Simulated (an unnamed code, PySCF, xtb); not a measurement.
Homolysis of single bonds, series In F-NH2. Gas-phase values, no solvent. One relaxed conformer stands for each flexible species; it need not be the lowest. Strings in code marks are SMILES.

Quantity: homolytic bond dissociation enthalpy at 298 K (no spin–orbit term), in eV. Enthalpy corrections at 298 K come from GFN2-xTB frequencies (xtb).

Level 1: PBE-D3(BJ)/def2-TZVP // PBE0-D3(BJ)/def2-TZVP (PySCF)
Level 2: PBE0-D3(BJ)/def2-TZVP (PySCF)
Level 3: frozen-core MP2/def2-TZVPP // PBE0-D3(BJ)/def2-TZVP (unnamed code)
Level 4: M06-2X/6-31G* (LANL2DZ on In) // PBE0-D3(BJ)/def2-TZVP (PySCF)

```tsv
species	level 2	level 3	level 4
F–In bond of `[F][In]([F])[F]`, giving `[F]` and `[F][In][F]`	4.22	4.66	5.12
In–F bond of `[NH2][In]([NH2])[F]`, giving `[F]` and `[NH2][In][NH2]`	4.77	5.21	5.36
N–In bond of `[NH2][In]([F])[F]`, giving `[F][In][F]` and `[NH2]`	2.85	3.25	3.65
N–In bond of `[NH2][In]([NH2])[NH2]`, giving `[NH2]` and `[NH2][In][NH2]`	2.97	3.39	3.59
```

### Question
What does level 1 give for each?

### Answer

- F–In bond of `[F][In]([F])[F]`, giving `[F]` and `[F][In][F]`: 4.41
- In–F bond of `[NH2][In]([NH2])[F]`, giving `[F]` and `[NH2][In][NH2]`: 4.93
- N–In bond of `[NH2][In]([F])[F]`, giving `[F][In][F]` and `[NH2]`: 2.86
- N–In bond of `[NH2][In]([NH2])[NH2]`, giving `[NH2]` and `[NH2][In][NH2]`: 2.93
